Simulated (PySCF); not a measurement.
Gas-phase reaction: Al + 3 H + NH3 ⇌ AlH3.NH3

Energies from PySCF (xtb for GFN2), thermal terms from the rigid-rotor harmonic-oscillator model, ideal gas at 1 bar. † marks an energy on the PBE0/def2-TZVP geometry and frequencies; other levels use their own. MP2 and CCSD(T) freeze the core. 6-31G* has spherical d functions here. Open shells (unrestricted): Al (multiplicity 2, electronic degeneracy 6), H (multiplicity 2); the rest are closed-shell singlets. GFN2 has no spin-polarisation term. Spin-orbit splitting is ignored; it lowers the true energy and changes the entropy of Al. Adducts (AlH3.NH3) have no counterpoise correction, and HF, PBE, BLYP, B3LYP and PBE0 lack dispersion. AlH3.NH3: computed as isolated molecules; such fragments, hydroxides, amides, oligomers or adducts are transient or little studied in the gas. MP2 isn't extrapolated to the basis-set limit; its ΔH°(298 K) is -929.1 kJ in def2-SVP and -938.7 kJ in def2-TZVPP. CCSD(T) isn't extrapolated to the basis-set limit; its ΔH°(298 K) is -950.1 kJ in def2-SVP and -961.4 kJ in def2-TZVPP. The harmonic model lacks anharmonicity and excited electronic states, which grow with temperature; levels with a mode under 35 cm⁻¹ are left out.

ΔH° and ΔS° at 298 K: CCSD(T)/def2-SVP† -950 kJ, -431 J/K; GFN2-xTB -1402 kJ, -421 J/K; HF/6-31G* -770 kJ, -432 J/K; MP2/def2-SVP† -929 kJ, -431 J/K.

Problem. With the heat capacities included, give log10 K (1 bar) at 500, 800, 1000, 2000, 2500 K from CCSD(T)/def2-SVP†, GFN2-xTB, HF/6-31G*, MP2/def2-SVP†.

Solution. 
| T (K) | CCSD(T)/def2-SVP† | GFN2-xTB | HF/6-31G* | MP2/def2-SVP† |
|---|---|---|---|---|
| 500 | 76.5 | 124.4 | 57.6 | 74.3 |
| 800 | 39.0 | 69.2 | 27.1 | 37.6 |
| 1000 | 26.4 | 50.8 | 16.9 | 25.4 |
| 2000 | 1.4 | 14.1 | -3.4 | 0.9 |
| 2500 | -3.5 | 6.8 | -7.4 | -4.0 |
